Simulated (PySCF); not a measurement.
Gas-phase reaction: 4 Sn(OH)₂ → SnH₄ + 3 SnO₂ + 2 H₂O

Method: PySCF energies plus ideal-gas RRHO corrections (1 bar). † marks an energy on the PBE0/def2-TZVP geometry and frequencies; other levels use their own. MP2 and CCSD(T) freeze the core. All species are closed-shell singlets. Sn: scalar-relativistic def2 core potential, no spin-orbit coupling. Sn(OH)₂, SnO₂: computed as isolated molecules; such fragments, hydroxides, amides, oligomers or adducts are transient or little studied in the gas. MP2 isn't extrapolated to the basis-set limit; its ΔH°(298 K) is 1251.1 kJ in def2-SVP and 1240.5 kJ in def2-TZVPP. CCSD(T) isn't extrapolated to the basis-set limit; its ΔH°(298 K) is 1305.1 kJ in def2-SVP and 1271.5 kJ in def2-TZVPP. The harmonic model lacks anharmonicity and excited electronic states, which grow with temperature; levels with a mode under 35 cm⁻¹ are left out. Internal rotation in Sn(OH)₂ is treated as a harmonic vibration of one conformer, which makes the entropy rough. Warning, large T1 diagnostic: SnO₂ (CCSD(T)/def2-SVP†).

ΔH° and ΔS° at 298 K: BLYP/def2-TZVP† 1213 kJ, 194 J/K; CCSD(T)/def2-SVP† 1305 kJ, 194 J/K; MP2/def2-TZVPP† 1241 kJ, 194 J/K; PBE/def2-SVP 1282 kJ, 199 J/K; PBE0/def2-TZVP 1337 kJ, 194 J/K; r2SCAN/def2-TZVP† 1286 kJ, 194 J/K.

Q: With the heat capacities included, give log10 K (1 bar) at 800, 1000, 1400, 1600, 1800 K from BLYP/def2-TZVP†, CCSD(T)/def2-SVP†, MP2/def2-TZVPP†, PBE/def2-SVP, PBE0/def2-TZVP, r2SCAN/def2-TZVP†.

A: 
```json
[
 {"T (K)": "800", "BLYP/def2-TZVP†": "-69.5", "CCSD(T)/def2-SVP†": "-75.5", "MP2/def2-TZVPP†": "-71.3", "PBE/def2-SVP": "-73.7", "PBE0/def2-TZVP": "-77.6", "r2SCAN/def2-TZVP†": "-74.2"},
 {"T (K)": "1000", "BLYP/def2-TZVP†": "-53.8", "CCSD(T)/def2-SVP†": "-58.6", "MP2/def2-TZVPP†": "-55.3", "PBE/def2-SVP": "-57.1", "PBE0/def2-TZVP": "-60.3", "r2SCAN/def2-TZVP†": "-57.6"},
 {"T (K)": "1400", "BLYP/def2-TZVP†": "-36.0", "CCSD(T)/def2-SVP†": "-39.4", "MP2/def2-TZVPP†": "-37.0", "PBE/def2-SVP": "-38.2", "PBE0/def2-TZVP": "-40.6", "r2SCAN/def2-TZVP†": "-38.7"},
 {"T (K)": "1600", "BLYP/def2-TZVP†": "-30.4", "CCSD(T)/def2-SVP†": "-33.4", "MP2/def2-TZVPP†": "-31.3", "PBE/def2-SVP": "-32.3", "PBE0/def2-TZVP": "-34.4", "r2SCAN/def2-TZVP†": "-32.8"},
 {"T (K)": "1800", "BLYP/def2-TZVP†": "-26.1", "CCSD(T)/def2-SVP†": "-28.7", "MP2/def2-TZVPP†": "-26.9", "PBE/def2-SVP": "-27.7", "PBE0/def2-TZVP": "-29.7", "r2SCAN/def2-TZVP†": "-28.2"}
]
```
